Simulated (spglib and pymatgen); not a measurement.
Space group Cmcm (No. 63); a = 4.2016 Å, b = 16.8513 Å, c = 4.1591 Å, α = 90.00°, β = 90.00°, γ = 90.00°

| atom | site | symmetry | x | y | z |
|---|---|---|---|---|---|
| Ce | 4c | m2m | 0.0000 | 0.6058 | 0.2500 |
| Si | 4c | m2m | 0.0000 | 0.0370 | 0.7500 |
| Si | 4c | m2m | 0.0000 | 0.2506 | 0.2500 |
| Rh | 4c | m2m | 0.0000 | 0.1778 | 0.7500 |

Decompose the zone-centre vibrations into irreducible representations and say which are IR or Raman active.

Point group mmm, 8 atoms in the primitive cell, 24 modes. Γ = 4Ag + 4B1g + 4B3g + 4B1u + 4B2u + 4B3u. Acoustic: B1u + B2u + B3u. IR active: 3B1u + 3B2u + 3B3u. Raman active: 4Ag + 4B1g + 4B3g. Silent: none. (Labels as in phonopy's character tables, standard setting.)

Can this crystal be polar, piezoelectric or chiral, and how many independent tensor components has it?


```
Item                                                                                   Result
------------------------  -------------------------------------------------------------------
Point group                                                                               mmm
Centre of inversion                                                                       yes
Chiral (Sohncke) group                                                                     no
Spontaneous polarisation                                                            forbidden
Dielectric tensor                                       3 independent; non-zero ε11, ε22, ε33
Piezoelectric tensor                                                                 all zero
Elastic tensor            9 independent; non-zero C11, C12, C13, C22, C23, C33, C44, C55, C66
```

(Cartesian frame: a along x, b in the xy plane; Voigt indices.)

The structure is the DFT-relaxed one (GGA, GGA+U or r2SCAN) of Materials Project entry mp-1025411. Worked out with spglib and pymatgen to 0.01 Å.
